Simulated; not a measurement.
# How far to go with the k-point mesh at a smearing width of 0.3 eV: TiN (I4mm, 2 atoms in the cell)

```
CELL_PARAMETERS angstrom
      0.00000     2.13060     2.13060
      2.13060     0.00000     2.13060
      2.13060     2.13060     0.00000
ATOMIC_POSITIONS crystal
  Ti 0.01173 0.01173 0.98827
  N  0.50000 0.50000 0.50000
```

Level of theory: PBEsol, PAW files made with PBE (plane waves).

Base settings: basis.ecutwfc = 30.9 Ry; kpoints.mp_grid.grid = 13 13 13; hamiltonian.xc = pbesol; hamiltonian.pseudopotentials = {kind: paw} (the program's default PAW files); scf.occupations.method = fermi_dirac; scf.occupations.width = 0.0073 Ry.

In this ladder: scf.occupations.width = 0.022 Ry.

Only quantities that move along the ladder and can be compared are tabulated.

The count of work is k-points × plane waves × bands × iterations; it is no time. 

The starting cell has typed, rounded lattice constants, without a prior relaxation at this level. Its lattice was rescaled by up to half a per cent. One atom was moved a little off its site on purpose. Spin polarisation is off; with an odd number of electrons in the cell that forces a metal, and a magnetic state may lie lower. In the base run, with a pressure of about -11 GPa the cell is away from its equilibrium volume at this level. The program's pressure includes its estimate of the finite-basis (Pulay) stress.

| kpoints.mp_grid.grid | free energy less the last step's (meV/atom) | pressure (GPa) | largest difference of a force vector from the last step's (eV/Å) | count of work / last |
|---|---|---|---|---|
| 5 5 5 | -5.45 | -9.43 | 0.029 | 0.0083 |
| 6 6 6 | -3.20 | -9.44 | 0.013 | 0.014 |
| 7 7 7 | 0.28 | -9.23 | 0.006 | 0.018 |
| 8 8 8 | 0.54 | -9.21 | 0.001 | 0.027 |
| 10 10 10 | -0.12 | -9.27 | 0.000 | 0.047 |
| 12 12 12 | -0.01 | -9.26 | 0.000 | 0.075 |
| 15 15 15 | 0.00 | -9.26 | 0.000 | 0.13 |
| 18 18 18 | 0.00 | -9.26 | 0.000 | 0.22 |
| 26 26 26 | 0.00 | -9.26 | 0.000 | 0.61 |
| 31 31 31 | 0.00 | -9.26 | 0.000 | 1.0 |

Coarsest kpoints.mp_grid.grid that holds the forces within 0.02 eV/Å of the last step, with all finer ones: 6 6 6, at 0.014 of the last step's count of work; the step before is off by 0.029 eV/Å.

Coarsest kpoints.mp_grid.grid that holds the free energy within 0.5 meV/atom of the last step, with all finer ones: 10 10 10, at 0.047 of the last step's count of work; the step before is off by 0.54 meV/atom.

Coarsest kpoints.mp_grid.grid that holds the pressure within 0.1 GPa of the last step, with all finer ones: 7 7 7, at 0.018 of the last step's count of work; the step before is off by 0.18 GPa.

Keys are those of the program.
